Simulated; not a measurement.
Someone proposes this structure and relaxes it. Zn(Et)(SH), multiplicity 3.

```xyz
10

Zn    -0.2561     1.0471     0.8953
C      0.3318    -0.6865     0.1825
C      0.4153    -0.8904    -1.3602
H     -0.2540    -1.4980     0.5751
H      1.4039    -0.9039     0.5325
H      1.0293    -0.1055    -1.8267
H     -0.6156    -0.7486    -1.7524
H      0.7648    -1.8632    -1.6065
S     -1.0298     3.1087     1.6867
H     -1.7897     2.5403     2.6736
```
Charge 0, spin multiplicity 3.

**Question.** What does the optimisation end at, by PBE0/def2-TZVP, unrestricted?

**Answer.** After 38 energy evaluations the energy has fallen by 53.4 kcal/mol and it ends as a complex of C2H5 + HSZn (closest contact H4···H10 2.5 Å). Against the intended bonding: No longer counted as bonds: Zn1–C2 (1.96 → 2.95 Å). The end point (C1): minimum of the loosely bound pieces.

Final geometry:
```xyz
10

Zn     0.9202     2.0321     0.8718
C      0.4162    -0.8262     0.3618
C      0.1691    -0.7066    -1.0909
H     -0.3946    -1.0726     1.0370
H      1.4236    -0.9670     0.7388
H      0.9617    -0.1490    -1.5977
H     -0.7859    -0.2200    -1.3017
H      0.1340    -1.6977    -1.5690
S     -1.2827     2.4455     1.1363
H     -1.5617     1.1616     1.4136
```

At this level the state lies 61.9 kcal/mol above the end found at multiplicity 1. At the end point <S²> = 2.01. Which piece holds the spin is not read from the run. Distances between the pieces and their soft modes are only loosely converged. Bonds are judged by distance (1.2 times the sum of covalent radii, 1.32 for bridging hydrogen, 1.5 where pieces are held stiffly; atoms across a flat four-ring of two O, N, S or halogen bridges, and doubly bridged s-block atoms, are not joined).
